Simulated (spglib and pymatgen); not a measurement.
```
TmBr3
1.0
    9.97638     0.00000     0.00000
   -4.98819     8.63980     0.00000
    0.00000     0.00000     3.67143
Tm Br
2 6
Cartesian
  0.00000   5.75987   2.75357
  4.98819   2.87993   0.91786
  0.00000   3.67787   0.91786
  4.98819   4.96193   2.75357
  6.79125   1.83893   2.75357
 -1.80306   6.80087   0.91786
  1.80306   6.80087   0.91786
  3.18513   1.83893   2.75357
```

Question: Give the reciprocal lattice vectors (with 2π) and the volume of the Brillouin zone.

Answer: rows in 1/Å:
```
0.6298  0.3636  0.0000
0.0000  0.7272  0.0000
0.0000  0.0000  1.7114
```

Zone volume 0.7838 Å⁻³.

Question: How many irreducible k-points remain of a Γ-centred 4×4×10 mesh, with time reversal?

Answer: 24 of 160.

Structure: Materials Project mp-865301, relaxed with DFT. Analysis: spglib and pymatgen, 0.01 Å.
